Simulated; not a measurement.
Mean-square displacements in composition SiGe3, cell Si16Ge48, brought to this temperature after a much hotter stage, at a temperature that wasn't checked against the liquidus, so perhaps supercooled [in the run: mean temperature 1591 K (target 1690 K); density 4.38 g/cm³; one k-point, which a denser mesh shifts by 0.0 GPa in pressure and 0.07 eV/Å in forces], at 1591 K. Method: PBE (plane waves, PAW).

```
t (ps)  MSD Ge (Å²)  MSD Si (Å²)
------  -----------  -----------
0.024         0.030        0.076
0.038         0.074        0.173
0.056         0.153        0.319
0.084         0.313        0.556
0.124         0.588        0.895
0.184          1.05         1.49
0.274          1.83         2.48
0.408          3.17         4.08
0.604          5.33         6.60
0.896          8.72         10.3
1.330          13.8         15.8
1.972          21.1         23.4
2.924          32.1         34.2
4.338          50.2         54.5
```

Q: Which species diffuse, and with what coefficients (D = slope/6 at long times)?

A: All species diffuse (liquid). D(Ge) = 20 × 10⁻⁵ cm²/s (± 12 % between four groups of atoms); D(Si) = 21 × 10⁻⁵ cm²/s (± 15 % between four groups of atoms) (1 Å²/ps = 10⁻⁴ cm²/s; fit over 20 to 60 % of the run; no finite-size correction, which would raise a liquid's D by some tens of per cent).
